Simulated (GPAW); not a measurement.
GPAW 25.7.0, DFT, PBE, atomic orbitals dzp, PAW datasets of gpaw-data 1.0.1: Zn3CdSe4, atoms displaced (from the phase in space group 38, mp-1215531) (Zn3Se4Cd), 8 atoms. Basis and mesh were picked for this test and aren't claimed converged.

```yaml
cell: 4.14, 7.18, 7.18 Å; 70.5, 90, 90°
distance_to_the_nearest_atom: 2.40 to 2.56 Å
task: scf
mode.name: lcao
basis: dzp
xc: PBE
k mesh: 4×2×2
kpts.gamma: true
occupations.name: fermi-dirac
occupations.width: 0.02 eV
convergence.density (electrons an electron): 1e-05
maxiter: 150
parallel.kpt: 2
parallel.band: 1
parallel.domain: 1
parallel.sl_auto: false
parallel.augment_grids: true
mixer.backend: pulay (default)
mixer.method: separate (default)
mixer.beta: 0.05 (default)
mixer.nmaxold: 5 (default)
mixer.weight: 50 (default)
convergence.energy (eV an electron): 0.0005 (default)
k-points after symmetry (reference run): 12
bands (reference run): 48
electrons (reference run): 72
coarse grid (reference run): 24×44×44
symmetry operations (reference run): 1
```

```xyz
8
Lattice="4.1395 0.0000 0.0000 0.0000 4.1436 5.8637 0.0000 -4.1436 5.8637" Properties=species:S:1:pos:R:3 pbc="T T T"
Zn     4.1143     4.1341     5.8537
Zn     2.0954    -2.0233     2.9583
Zn     2.0225     2.0346     2.9186
Se     2.0608    -0.0251     4.2909
Se     4.1178    -2.1426     7.4463
Se     0.0130     2.1787     7.3767
Se     2.0658    -0.0138    10.2594
Cd     4.1147    -0.0184     5.8193
```

Differences are taken against the run with h = 0.16 Å; no run here is proven converged. Single runs; times are not shown.

Settings tried, all else as in the reference:
- h = 0.18 Å
- h = 0.2 Å
- h = 0.25 Å

### Question
Which settings reproduce the reference to 0.10 meV/atom in energy, 1.0 meV/Å in forces (largest component)?

### Answer
No setting is clearly within it. Outside: h = 0.18 Å; h = 0.2 Å; h = 0.25 Å.

```
setting            grid  SCF iterations  energy against the reference  difference in forces (largest component)
-------------  --------  --------------  ----------------------------  ----------------------------------------
the reference  24×44×44              18                             —                                         —
h = 0.18 Å     24×36×36              18                  +12 meV/atom                                  37 meV/Å
h = 0.2 Å      20×32×32              18                  +35 meV/atom                                  38 meV/Å
h = 0.25 Å     16×28×28              17                  +95 meV/atom                                  65 meV/Å
```

Total energies are compared here; the grid comes in steps, so neighbouring spacings can share one. Also tried and not ranked: h = 0.22 Å (same energy as a listed run). The tolerance is a choice made for this comparison.
